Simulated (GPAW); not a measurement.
Worked example: self-consistent single point of CdS (F-43m, 2 atoms in the cell) in GPAW.

Method of the run: PBEsol, GPAW PAW datasets PBEsol (made by gpaw-setup) (plane waves; GPAW 25.7.0).

```
CdS
1.0
    0.00000     2.95502     2.95502
    2.95502     0.00000     2.95502
    2.95502     2.95502     0.00000
Cd S
1 1
Direct
  0.00000   0.00000   0.00000
  0.25000   0.25000   0.25000
```

Reference input (self-consistent single point, DFT PBE, plane waves, GPAW PAW datasets PBE (gpaw-data 1.0.1)): mode = pw; ecut = 550 eV; xc = PBE; kpts = 7 7 7; mesh shift (steps) = 0 0 0; occupations.name = fermi-dirac; occupations.width = 0 eV; nbands = -8; convergence.bands = -6; symmetry.symmorphic = false; symmetry.tolerance = 0.0005; maxiter = 120. This run's input differs from it in these lines:

```diff
@@ -13,3 +13,3 @@
 calc = GPAW(mode=PW(550),
-            xc='PBE',
+            xc='PBEsol',
             kpts=(7, 7, 7),
```

Its files differ too (potentials: GPAW PAW datasets PBEsol (made by gpaw-setup)).

The program printed (abridged):

```
     iter     time        total  log10-change:
                         energy   eigst   dens
iter:   1 --:--:--    -7.479474   +0.50
iter:   2 --:--:--    -7.375026   -0.95  -1.14
iter:   3 --:--:--    -7.012490   -1.41  -1.18
iter:   4 --:--:--    -7.008236   -3.43  -1.55
iter:   5 --:--:--    -7.003258   -2.98  -1.58
iter:   6 --:--:--    -6.998285   -3.85  -2.43
iter:   7 --:--:--    -6.997274c  -4.10  -2.75
iter:   8 --:--:--    -6.997349c  -4.46  -3.10
iter:   9 --:--:--    -6.997242c  -4.90  -3.26
iter:  10 --:--:--    -6.997240c  -6.52  -3.63
iter:  11 --:--:--    -6.997240c  -7.78c -4.22c
Converged after 11 iterations.

Dipole moment: (-2.610637, -2.610637, -2.610637) |e|*Ang

Energy contributions relative to reference atoms: (reference = -162942.509679)

Kinetic:        +13.689225
Potential:      -12.790700
External:        +0.000000
XC:              -8.033735
Entropy (-ST):   +0.000000
Local:           +0.137970
SIC:             +0.000000
--------------------------
Free energy:     -6.997240
Extrapolated:    -6.997240

Showing only first 2 kpts
 Kpt  Band  Eigenvalues  Occupancy
  0     7      3.07835    2.00000
  0     8      3.07835    2.00000
  0     9      3.98436    0.00000
  0    10      9.47102    0.00000

  1     7      2.68418    2.00000
  1     8      2.68418    2.00000
  1     9      5.35815    0.00000
  1    10      8.64130    0.00000

Fermi level: 3.53135

Gap: 0.906 eV
Transition (v -> c):
  (s=0, k=0, n=8, [0.00, 0.00, 0.00]) -> (s=0, k=0, n=9, [0.00, 0.00, 0.00])
No difference between direct/indirect transitions
Energy (eV): -6.99724

Forces in eV/Ang:
  0 Cd    0.00000   -0.00000   -0.00000
  1 S     0.00000    0.00000    0.00000

Stress tensor:
     0.016884    -0.000000    -0.000000
    -0.000000     0.016884     0.000000
    -0.000000     0.000000     0.016884
Stress (GPa, Voigt): [ 2.7051  2.7051  2.7051  0.     -0.     -0.    ]
```

The run converged in 11 iterations. GPAW prints stress with tension positive. Against the reference run the pressure goes from 0.16 to -2.71 GPa and the gap on the mesh goes from 1.043 to 0.906 eV.

The starting cell comes from a database of computed structures (which also holds hypothetical and non-ambient phases and stackings), without a prior relaxation at this level. Its lattice was rescaled by a random factor within 2.5 % of one.
